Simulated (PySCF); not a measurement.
Gas-phase reaction: GeH2 + 2 GeF3 + Cl2 ⇌ 2 HCl + 3 GeF2

Energies from PySCF, thermal terms from the rigid-rotor harmonic-oscillator model, ideal gas at 1 bar. † marks an energy on the PBE0/def2-TZVP geometry and frequencies; other levels use their own. MP2 freezes the core. Open shells (unrestricted): GeF3 (multiplicity 2); the rest are closed-shell singlets. Ge: all electrons, no relativistic terms. GeH2, GeF3: computed as isolated molecules; such fragments, hydroxides, amides, oligomers or adducts are transient or little studied in the gas. MP2 isn't extrapolated to the basis-set limit.

```json
[
 {"level": "BLYP/def2-TZVP†", "ΔH°(298 K), kJ": "…"},
 {"level": "HF/def2-TZVP†", "ΔH°(298 K), kJ": "-432"},
 {"level": "MP2/def2-TZVPP†", "ΔH°(298 K), kJ": "-508"},
 {"level": "PBE/def2-SVP", "ΔH°(298 K), kJ": "…"},
 {"level": "r2SCAN/def2-TZVP†", "ΔH°(298 K), kJ": "-482"},
 {"level": "LDA/def2-TZVP†", "ΔH°(298 K), kJ": "…"},
 {"level": "ωB97M-V/def2-TZVP†", "ΔH°(298 K), kJ": "-528"},
 {"level": "ωB97X-V/def2-TZVP†", "ΔH°(298 K), kJ": "…"}
]
```

### Question
Some entries are withheld; supply them.

### Answer

- BLYP/def2-TZVP†, ΔH°(298 K), kJ: -553
- PBE/def2-SVP, ΔH°(298 K), kJ: -509
- LDA/def2-TZVP†, ΔH°(298 K), kJ: -507
- ωB97X-V/def2-TZVP†, ΔH°(298 K), kJ: -512
